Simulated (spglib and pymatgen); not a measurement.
**Y2Al in Pnma**

```cif
data_Al4Y8
_chemical_formula_sum 'Y8 Al4'
_space_group_name_H-M_alt 'Pnma'
_space_group_IT_number 62
_space_group_name_Hall '-P 2ac 2n'
_cell_length_a 6.60923
_cell_length_b 5.11281
_cell_length_c 9.49026
_cell_angle_alpha 90.000
_cell_angle_beta 90.000
_cell_angle_gamma 90.000
loop_
_atom_site_label
_atom_site_type_symbol
_atom_site_symmetry_multiplicity
_atom_site_Wyckoff_symbol
_atom_site_fract_x
_atom_site_fract_y
_atom_site_fract_z
_atom_site_occupancy
Y1 Y 4 c 0.18697 0.75000 0.07280 1
Y2 Y 4 c 0.47259 0.25000 0.20750 1
Al1 Al 4 c 0.20979 0.75000 0.39574 1
```

**Question.** What layers does a cut along (001) meet, and what is the surface unit cell?

**Answer.** Surface mesh 5.113 Å × 6.609 Å, angle 90.0°, area 33.79 Å². The stacking repeats (up to a lateral shift) every 9.490 Å. Layers (atoms within 0.1 Å grouped), per mesh:

```json
[
 {"layer": "1", "height (Å)": "0.00", "atoms": "Y", "gap to next (Å)": "0.30"},
 {"layer": "2", "height (Å)": "0.30", "atoms": "Al", "gap to next (Å)": "0.98"},
 {"layer": "3", "height (Å)": "1.28", "atoms": "Y", "gap to next (Å)": "0.81"},
 {"layer": "4", "height (Å)": "2.09", "atoms": "Y", "gap to next (Å)": "0.98"},
 {"layer": "5", "height (Å)": "3.06", "atoms": "Al", "gap to next (Å)": "0.30"},
 {"layer": "6", "height (Å)": "3.36", "atoms": "Y", "gap to next (Å)": "1.38"},
 {"layer": "7", "height (Å)": "4.75", "atoms": "Y", "gap to next (Å)": "0.30"},
 {"layer": "8", "height (Å)": "5.04", "atoms": "Al", "gap to next (Å)": "0.98"},
 {"layer": "9", "height (Å)": "6.02", "atoms": "Y", "gap to next (Å)": "0.81"},
 {"layer": "10", "height (Å)": "6.83", "atoms": "Y", "gap to next (Å)": "0.98"},
 {"layer": "11", "height (Å)": "7.81", "atoms": "Al", "gap to next (Å)": "0.30"},
 {"layer": "12", "height (Å)": "8.11", "atoms": "Y", "gap to next (Å)": "1.38"}
]
```

The structure is the DFT-relaxed one (GGA, GGA+U or r2SCAN) of Materials Project entry mp-11230. (spglib and pymatgen; tolerance 0.01 Å.)
